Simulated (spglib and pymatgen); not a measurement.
This cell was written in a non-standard basis with a shifted origin.

```xyz
7
Lattice="-4.0489 0.0000 0.0000 0.0000 3.9865 0.0000 2.0001 3.9865 -8.4106" Properties=species:S:1:pos:R:3 pbc="T T T"
Ge    -3.1083     3.3989    -3.7259
Ge    -3.1045     1.4056    -2.1404
Ge     0.9859     5.3922    -6.7827
Ge    -1.1225     3.3989    -6.8405
Li    -1.0302     5.3922    -8.2003
Tm    -1.0720     5.3922    -4.5826
Tm    -1.0626     3.3989    -1.0285
```

**Question.** What is the symmetry of this crystal? Give space group, standard cell and sites.

**Answer.** Monoclinic, point group m, Pearson symbol mP7; the primitive cell holds 7 atoms. Sites, in one of the equivalent choices of origin:

Space group Pm (No. 6); a = 4.049 Å, b = 3.987 Å, c = 8.645 Å, α = 90.00°, β = 103.38°, γ = 90.00°

```tsv
atom	site	symmetry	x	y	z
Li	1b	m	0.1990	0.5000	0.8592
Tm	1b	m	0.4012	0.5000	0.2893
Tm	1a	m	0.6122	0.0000	0.7119
Ge	1b	m	0.7802	0.5000	0.0278
Ge	1a	m	0.2561	0.0000	0.0209
Ge	1b	m	0.0426	0.5000	0.5797
Ge	1a	m	0.9486	0.0000	0.3912
```

Coordinates from mp-1222756 of the Materials Project (computed, not measured). Worked out with spglib and pymatgen to 0.01 Å.
